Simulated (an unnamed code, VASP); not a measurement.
# Ta2NO2 (Ta2NO2 MXene, 1 layer): VASP beside the unnamed code

One calculation is typed for both programs; each brings its own data sets. How far apart do they land? Of the first pair: The structure shown is the start of the unnamed-code relaxation below; VASP solves that cell, so the two are compared at the walk's first step.

Program: the unnamed code. Level of theory: plane waves, with VASP 6.6.1 beside it; PBE. Results are calculated unless marked as measured.

## (1) Starting point

The cell holds 5 atoms: 2 O, 2 Ta and 1 N. Its edges and angles: a = 3.155 Å, b = 3.155 Å, c = 20.922 Å, α = 90.0°, β = 90.0°, γ = 120.0°. Vacuum lies along c.

## (2) the unnamed code: relaxation, PBE

The unnamed code runs on its default PAW (the set named soft_2) files.

The two programs are compared at the cell with which this relaxation starts, whose forces are those of its first step.

File input.yaml:

```yaml
crystal:
  lattice:
    - [3.15458, 0.0, 0.0]
    - [-1.57729, 2.7319464183, 0.0]
    - [0.0, 0.0, 20.9216887741]
  atoms:
    - { symbol: O, position: [0.3333333333, 0.6666666667, 0.3823783102] }
    - { symbol: Ta, position: [0.6666666667, 0.3333333333, 0.4405060826] }
    - { symbol: "N", position: [0.0, 0.0, 0.5] }
    - { symbol: Ta, position: [0.3333333333, 0.6666666667, 0.5594939174] }
    - { symbol: O, position: [0.6666666667, 0.3333333333, 0.6176216898] }
kpoints:
  mp_grid: { grid: [12, 12, 1] }
hamiltonian:
  xc: pbe
scf:
  occupations: { method: fermi_dirac, width: 0.05 }
  convergence: { dr2_threshold: 1.0e-08 }
efield:
  axis: 3
  dipole_correction: true
  ramp_position: 0.97
  ramp_width: 0.04
relax:
  f_tol: 0.01
  cell: { fix: [c, alpha, beta] }
output:
  write_potential: true
  write_density: true
  volumetric_format: npy
```

The run is started by

```console
dft run input.yaml --threads 4 --pin off --max-ram 8192MiB --backend cpu --events-out ev --progress --plain --runs-dir out
```

Numbers of over 12 decimals in the logs are rounded to 6 here.

The log of the run:

```text
Warning: relax.cell: scf.convergence.dr2_threshold = 1e-8 eV is looser than the 5e-10 eV advised for a relaxation that steers and ends on the stress (1e-10 eV for each atom of the cell: 5). What an SCF threshold leaves in a stress goes as its square root, and in the free energy as the threshold itself, and one threshold admits the most on a small cell: [figures from the program's tests cut] Set scf.convergence.dr2_threshold to 5e-10 eV or tighter. The threshold is an SCF's pass mark: one that does not reach it within its budget of iterations ends unconverged, or closes short of it on a stop that the run arms, and scf.convergence.dr2_threshold's page says what that costs each kind of run
Engine: dft, aarch64-unknown-linux-gnu
Pseudopotentials: kind: paw
Pseudopotential: O, paw, valence charge 6, recommended cutoff 420 eV (normal), O.paw
Pseudopotential: Ta, paw, valence charge 13, recommended cutoff 420 eV (normal), Ta.paw
Pseudopotential: N, paw, valence charge 5, recommended cutoff 420 eV (normal), N.paw
Functional definition: PBE
  parameter kappa = 0.804
  parameter beta = 0.066725
  exchange = pbe_x(kappa = kappa, mu = beta*pi^2/3)
  correlation = pbe_c(beta = beta)
Crystal: 5 atoms, lattice volume = 180.306 Å³
Basis set: ecut = 420 eV, 3489 PW (Γ), exchange–correlation on 48×48×288 points (8 copies of the dense FFT grid, shifted against one another)
Bands: 27, of which v1, the nominal top of the filled ones, is band 22 counted from 1 (21 counted from 0)
Symmetry: 6 space group operations
k-points: 19 of 144 (time reversal used)
Non-local potential: O, projectors of the file, l = 0: 2, l = 1: 2, l = 2: 1
Non-local potential: Ta, projectors of the file, l = 0: 3, l = 1: 2, l = 2: 2, l = 3: 1
Non-local potential: N, projectors of the file, l = 0: 2, l = 1: 2, l = 2: 1
PAW form: soft (Blöchl's): semilocal exchange-correlation on the pseudo side does not see the compensation charge
PAW one-centre angular grid: O, 110 points (default); XC on 64 Gauss nodes
PAW one-centre angular grid: Ta, 590 points (default); XC on 64 Gauss nodes
PAW one-centre angular grid: N, 110 points (default); XC on 64 Gauss nodes
Initial density: superposition of atomic densities (neutral atoms: chi_scale 0, normalization atom), corrected by the library's trained network
Initial wavefunctions: pseudopotential atomic-orbital guess
Functional: x = pbe(κ = 0.804, μ = 0.219515), c = pbe(β = 0.066725)
SCF iter   1: F=—  HF=-21387.035906 eV  |F-HF|=—  |Δ(HF+E_count)|=         —  Δρ=2.97e-3  dr2=4.26e-2  ethr=1.77e-3  p=0.000 e·Å  D=6.35e-5 V/Å  ΔV_dip=-0.00 eV  dr2_dipole=5.45e-9  V_vac-E_F(+/−)=6.21/6.21 eV  ⟨swp⟩=9.4  Hψ=2998  notcnv=0
efield: sawtooth ramp at fractional position 0.9700 (set: `efield.ramp_position`, or a place that a band, a saddle search or an elastic batch's reference lends), width 0.0400; the density the first Hamiltonian is built on has a dipole p = 0.000 e·Å; the dipole correction subtracts the counter field D = 6.35e-5 V/Å, which shifts the + side's vacuum level by -0.00 eV against the − side's; the planar-averaged density in the ramp window peaks in size at 7.9e-6 e/Å³
preconditioner: auto → LDOS  [metal: Δε(μ)=0.040 eV  Ē_g=9.925 eV  σ=0.050 eV  W_gap=0.19  n_scr=14 (ndim 8)  ℏωp=14.4 eV  f_vac=0.646  D(μ)=1.66/eV (n_scr^D=8)  β→1.0]
SCF iter   2: F=—  HF=-21387.031905 eV  |F-HF|=—  |Δ(HF+E_count)|=   4.00e-3  Δρ=1.06e-3  dr2=3.83e-3  ethr=9.91e-5  p=0.000 e·Å  D=5.12e-5 V/Å  ΔV_dip=-0.00 eV  dr2_dipole=5.94e-7  V_vac-E_F(+/−)=5.89/5.89 eV  ⟨swp⟩=2.3  Hψ=987  notcnv=0  defer=5
SCF iter   3: F=—  HF=-21387.032072 eV  |F-HF|=—  |Δ(HF+E_count)|=   1.67e-4  Δρ=3.13e-4  dr2=3.18e-4  ethr=8.90e-6  p=-0.000 e·Å  D=-2.09e-5 V/Å  ΔV_dip=0.00 eV  dr2_dipole=2.15e-8  V_vac-E_F(+/−)=5.96/5.96 eV  ⟨swp⟩=3.3  Hψ=1100  notcnv=0  defer=5
SCF iter   4: F=—  HF=-21387.032044 eV  |F-HF|=—  |Δ(HF+E_count)|=   2.72e-5  Δρ=7.01e-5  dr2=6.66e-6  ethr=7.40e-7  p=-0.000 e·Å  D=-2.96e-7 V/Å  ΔV_dip=0.00 eV  dr2_dipole=1.86e-10  V_vac-E_F(+/−)=5.95/5.95 eV  ⟨swp⟩=2.2  Hψ=913  notcnv=0  defer=5
SCF iter   5: F=—  HF=-21387.031974 eV  |F-HF|=—  |Δ(HF+E_count)|=   7.01e-5  Δρ=2.32e-5  dr2=8.74e-7  ethr=1.55e-8  p=-0.000 e·Å  D=-2.96e-6 V/Å  ΔV_dip=0.00 eV  dr2_dipole=1.20e-10  V_vac-E_F(+/−)=5.95/5.95 eV  ⟨swp⟩=3.5  Hψ=1140  notcnv=0  defer=5
SCF iter   6: F=—  HF=-21387.031974 eV  |F-HF|=—  |Δ(HF+E_count)|=   1.11e-7  Δρ=5.72e-6  dr2=4.60e-8  ethr=2.03e-9  p=-0.000 e·Å  D=-1.15e-6 V/Å  ΔV_dip=0.00 eV  dr2_dipole=5.84e-13  V_vac-E_F(+/−)=5.94/5.94 eV  ⟨swp⟩=2.4  Hψ=896  notcnv=0  defer=5
[...]
SCF 4 converged in 4 iterations: F = -21387.472420 eV  dr2 = 5.66e-9
relax step   4: F+E_penalty+E_count = -21387.47242010 eV  Δ(F+E_penalty+E_count) = +1.037e-4 eV  max|allowed force component| = 3.933e-3 eV/Å  Δτ_max = 0.0019 Å  P = +0.000 GPa  Ω = 178.200 Å³  energy of the carried Pulay correction = +2.733e-3 eV  fix = [c, alpha, beta]  reactions: c +0.011 GPa  (4 SCF iters, accepted)
Initial wavefunctions: pseudopotential atomic-orbital guess (no wavefunctions were taken with the density)
iter 1 solved again at ethr=6.30e-7 eV; its pass at ethr=3.10e-3 eV (dr2=2.71e-4 eV) is discarded
SCF iter   1: F=—  HF=-21387.469932 eV  |F-HF|=—  |Δ(HF+E_count)|=         —  Δρ=5.33e-5  dr2=7.48e-7  ethr=6.30e-7  p=-0.000 e·Å  D=-1.30e-7 V/Å  ΔV_dip=0.00 eV  dr2_dipole=1.86e-12  V_vac-E_F(+/−)=5.21/5.21 eV  ⟨swp⟩=4.2  Hψ=4553  notcnv=0
efield: sawtooth ramp at fractional position 0.9700 (set: `efield.ramp_position`, or a place that a band, a saddle search or an elastic batch's reference lends), width 0.0400; the density the first Hamiltonian is built on has a dipole p = -0.000 e·Å; the dipole correction subtracts the counter field D = -1.30e-7 V/Å, which shifts the + side's vacuum level by +0.00 eV against the − side's; the planar-averaged density in the ramp window peaks in size at 2.8e-6 e/Å³
SCF iter   2: F=—  HF=-21387.469943 eV  |F-HF|=—  |Δ(HF+E_count)|=   1.02e-5  Δρ=1.98e-5  dr2=4.43e-7  ethr=1.74e-9  p=-0.000 e·Å  D=-2.57e-7 V/Å  ΔV_dip=0.00 eV  dr2_dipole=8.37e-12  V_vac-E_F(+/−)=5.21/5.21 eV  ⟨swp⟩=3.9  Hψ=1309  notcnv=0
SCF iter   3: F=—  HF=-21387.469943 eV  |F-HF|=—  |Δ(HF+E_count)|=   3.83e-8  Δρ=4.12e-6  dr2=1.45e-8  ethr=1.03e-9  p=-0.000 e·Å  D=-1.07e-7 V/Å  ΔV_dip=0.00 eV  dr2_dipole=4.24e-13  V_vac-E_F(+/−)=5.21/5.21 eV  ⟨swp⟩=2.1  Hψ=781  notcnv=0
SCF iter   4: F=-21387.469943 eV  HF=-21387.469943 eV  |F-HF|=7.73e-9  |Δ(HF+E_count)|=   6.30e-8  Δρ=6.34e-7  dr2=6.48e-10  ethr=2.33e-11  p=-0.000 e·Å  D=-1.12e-7 V/Å  ΔV_dip=0.00 eV  dr2_dipole=9.59e-14  V_vac-E_F(+/−)=5.21/5.21 eV  ⟨swp⟩=15.9  Hψ=4662  notcnv=0
SCF 5 converged in 4 iterations: F = -21387.469943 eV  dr2 = 6.48e-10
  greatest PAW one-centre occupation: 0.999 electrons in one spin orbital (limit 2), on the Ta atom at site 3 (counted from 0), in its partial waves of l = 0
relax step   5: F+E_penalty+E_count = -21387.46994262 eV  Δ(F+E_penalty+E_count) = +2.477e-3 eV  max|allowed force component| = 4.079e-3 eV/Å  Δτ_max = 0.0000 Å  P = -0.027 GPa  Ω = 178.200 Å³  fix = [c, alpha, beta]  reactions: c -0.005 GPa  stress off target by 3.73e-2 GPa on what of the cell is left free  SCF on the basis re-selected at this cell (its energy is not comparable with the rows above)  (4 SCF iters)
basis re-selected at this cell: Δ(F+E_penalty+E_count) = +2.477e-3 eV, ΔP = -0.027 GPa vs the last step (what re-selecting the basis moved, of the pressure what is left beyond the Pulay correction that the steps carried, after the strain that the cell walked since its last selection, with what the two solves' SCF thresholds leave and, on support functions, any second-order correction that the steps lacked; it is no m [...]
WARN: The output density's exchange-correlation potential varies sharply where the density is thin. Do not read a vacuum level from v_tot or v_xc, or from such a field of the output density. On a cell that repeats whose density bears no net charge and no dipole along the vacuum's axis use v_es (v_loc + v_h of the components); under efield.dipole_correction with no amplitude use v_es + v_field, which holds any externa [...]
SCF converged after 4 iterations
Free energy (F): -21387.469943 eV
Harris-Foulkes:  -21387.469943 eV  (|F-HF|=7.73e-9)
Internal energy: -21387.453930 eV  (E = F + TS)
E sigma→0 (E₀):  -21387.461936 eV
Entropy (-TS):   -0.016013 eV (-3.203 meV/atom)
Fermi energy:    1.685522 eV
Dipole field:    D = 0.000000 V/Å  (p = 0.000000 e·Å, saw-weighted, corrected)
Work function:   Φ+ = 5.2126 eV   Φ− = 5.2126 eV
Levels:          The Fermi level and band energies are counted from a zero that moves with the ramp; work functions are not
--- Per-component energies (eV) ---
  E_band       = -867.014266
  E_kinetic    = 1215.650273
  E_local      = -39094.853538  (includes V_loc(G=0)·N_el)
  E_nonlocal   = 169.794517
  E_hartree    = 18916.687458
  E_xc         = -645.717858
  E_vxc        = -674.350474  (∫ρ·V_xc dr)
  E_paw        = -17236.717598  (= ΣΔE_a)
  E_vpaw       = -316.635996  (= ΣTr[D̂ρ^β])
  E_aug_tail   = 0.005343  (compensation charges beyond the density's cutoff)
  E_efield     = 0.000000  (sawtooth field / dipole correction)
  E_vefield    = -0.000003  (∫n·V_field dr)
  E_ewald      = 15287.697473
  E_smearing   = -0.016013  (= −TS)
  E_closure    = 0.000000  (closes the sum)
  Σ components = -21387.469943   (vs F -21387.469943, Δ=0.00e0)
--- Forces (eV/Å), atoms counted from 1 ---
  atom   1  O      0.00000000    -0.00000000     0.00294363
  atom   2  Ta     0.00000000    -0.00000000    -0.00407946
  atom   3  N      0.00000000    -0.00000000     0.00000005
  atom   4  Ta    -0.00000000     0.00000000     0.00407828
  atom   5  O     -0.00000000     0.00000000    -0.00294295
  max |Σ_I F_I| component: 4.50e-7 eV/Å
--- Stress (GPa, compression-positive) ---
       -0.037346       0.000000      -0.000000
        0.000000      -0.037346       0.000000
       -0.000000       0.000000      -0.004831
  P = ⅓ Tr σ = -0.0265 GPa (-0.265 kbar)
--- Band table (eV; the first three rows and the last of 19) ---
  k-point 0: bands = [... 18 lower, -2.1667, -2.1667, 0.4117, 0.4117, 1.2790, 3.0528, 3.0528, 3.5966, ... 1 higher]
  k-point 1: bands = [... 18 lower, -2.3948, -2.1366, 0.4306, 0.7038, 1.3197, 3.1393, 3.1578, 3.6465, ... 1 higher]
  k-point 2: bands = [... 18 lower, -2.7920, -2.0523, 0.1406, 1.3018, 1.6791, 3.3218, 3.4544, 3.8137, ... 1 higher]
  k-point 18: bands = [... 18 lower, -3.1546, -3.1546, 1.7242, 1.7400, 1.7400, 4.1351, 4.2434, 4.2434, ... 1 higher]
--- Relaxed structure (4 steps of the walk, 4 accepted, 1 SCFs on fresh bases) ---
  F+E_penalty+E_count = -21387.46994262 eV   max|allowed force component| = 4.079e-3 eV/Å   (the final SCF, on the basis selected at the relaxed cell)
  cell:  # Å, volume = 178.1995 Å³
    - [3.136098, 0, 0]
    - [-1.568049, 2.715940, 0]
    - [0, 0, 20.9216887741]
  atoms:
    - { symbol: O, position: [0.333333, 0.666667, 0.391358] }
    - { symbol: Ta, position: [0.666667, 0.333333, 0.443061] }
    - { symbol: N, position: [0, 0, 0.500000] }
    - { symbol: Ta, position: [0.333333, 0.666667, 0.556939] }
    - { symbol: O, position: [0.666667, 0.333333, 0.608642] }
```

Wall time 9.6 s (4 threads of Arm Neoverse V2, shared host); peak memory 0.49 GiB.

Reading the cycles: dr2 is the Hartree energy of the density residual (eV), the measure of convergence; HF is the Harris–Foulkes estimate of the energy, which meets the free energy F at convergence.

(Continued in part 2 of 2.)

[Lines on the potential files, build, host, timing and source positions are cut from VASP's logs without a mark.]

[Logs are printed without paths, hosts, clocks, repeated set-up lines and the standing remarks that a program may print on its own settings, such as how far it seeks lower states.]

[Hosts, paths, dates, database ids (printed as entryN), source tags and the programs' standing remarks are cut or masked in the printed files.]

[VASP runs that did not converge can be left out without a line of their own.]
